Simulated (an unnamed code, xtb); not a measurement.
One start relaxed at several levels (xtb for GFN2-xTB, else the unnamed code in def2-TZVP; the unnamed code runs unrestricted): [C7]+, start arrangement: capped octahedron.

```xyz
7

C      0.4784     1.0140     1.0673
C      0.0651     0.8745    -0.3391
C     -0.5807     0.0452     0.7381
C      0.8485    -0.2141     0.3439
C     -1.0079    -0.1239    -0.6997
C     -0.2246    -1.2125    -0.0166
C      0.4212    -0.3832    -1.0939
```
Charge +1, spin multiplicity 2.

The start has about C3v symmetry, which a relaxation tends to keep; saddle points are then followed down their imaginary modes, and whether a run stops on one can hang on numerical noise. Bonds are judged by distance (1.2 times the sum of covalent radii, 1.32 for bridging hydrogen, 1.5 where pieces are held stiffly; atoms across a flat four-ring of two O, N, S or halogen bridges, and doubly bridged s-block atoms, are not joined).

The multiplicity alone is fixed; the levels may sit in different spatial states.

```
level                          first stationary point  lowering from it (kcal/mol)                                                             final structure  point group   C–C bonds (Å)  lowest mode (cm⁻¹)  rough cost (core-s, shared machine)
-----------  ----------------------------------------  ---------------------------  --------------------------------------------------------------------------  -----------  --------------  ------------------  -----------------------------------
GFN2-xTB     saddle of order 3, 455i, 203i, 203i cm⁻¹                         31.1  three-dimensional, 12 bonds (4 C with 3 neighbours, 3 C with 4 neighbours)          C3v  1.440 to 1.600                 287                                    -
PBE0-D3(BJ)  saddle of order 3, 542i, 274i, 274i cm⁻¹                         55.5  three-dimensional, 12 bonds (4 C with 3 neighbours, 3 C with 4 neighbours)          C3v  1.447 to 1.659                  58                                 2000
```

The multiplicity was held at 2; other spin states were not compared, and one may lie lower.
GFN2-xTB: Another start of this set ends 146.8 kcal/mol lower at this level (a linear chain C–C–C–C–C–C–C; D∞h).
GFN2-xTB: This xTB method has no spin polarisation; the multiplicity only sets the occupations.
PBE0-D3(BJ): Another start of this set ends 174.8 kcal/mol lower at this level (planar, 7 bonds (7 C with 2 neighbours); Cs).
PBE0-D3(BJ): At the end point <S²> = 0.79.
